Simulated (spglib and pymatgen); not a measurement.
# Na$_{2}$GeTeO$_{6}$ structure problem

A powder of Na₂GeTeO₆ is trigonal.

Simulated powder pattern, Cu Kα, λ = 1.54184 Å (kinematic, ideal powder, no thermal factors, no anomalous dispersion; the 18 strongest lines at most, above 1 %, up to 2θ = 90°):

```tsv
2θ (°)	I/Imax (%)
16.43	100
20.53	48
22.65	60
29.72	54
33.20	9.8
34.14	12
34.62	56
38.54	51
46.26	18
48.72	70
55.33	8.4
59.04	16
60.82	8.4
62.03	22
62.89	23
64.65	13
72.20	9.9
82.61	12
```

Problem. Index the lines and give the lattice centring and cell parameters.

Solution. Centring R, a = b = 5.1825 Å, c = 16.1907 Å, α = β = 90.00°, γ = 120.00°. Lines: 16.43° (0003), 20.53° (1 0 -1 1), 22.65° (0 1 -1 2), 29.72° (1 0 -1 4), 33.20° (0006), 34.14° (0 1 -1 5), 34.62° (1 1 -2 0), 38.54° (1 1 -2 3)+(2 -1 -1 3), 46.26° (0 2 -2 4), 48.72° (1 1 -2 6)+(2 -1 -1 6), 55.33° (1 2 -3 2)+(3 -2 -1 2), 59.04° (2 1 -3 4)+(3 -1 -2 4), 60.82° (1 0 -1 10), 62.03° (3 0 -3 0), 62.89° (2 -1 -1 9)+(1 1 -2 9), 64.65° (3 0 -3 3)+(0 3 -3 3), 72.20° (3 0 -3 6)+(0 3 -3 6), 82.61° (4 -2 -2 6)+(2 2 -4 6). The structure behind the pattern has space group R3, hexagonal axes (No. 146); the lines alone need not fix it.

The structure is the DFT-relaxed one (GGA, GGA+U or r2SCAN) of Materials Project entry mp-1221355. By spglib and pymatgen, symprec 0.01 Å.
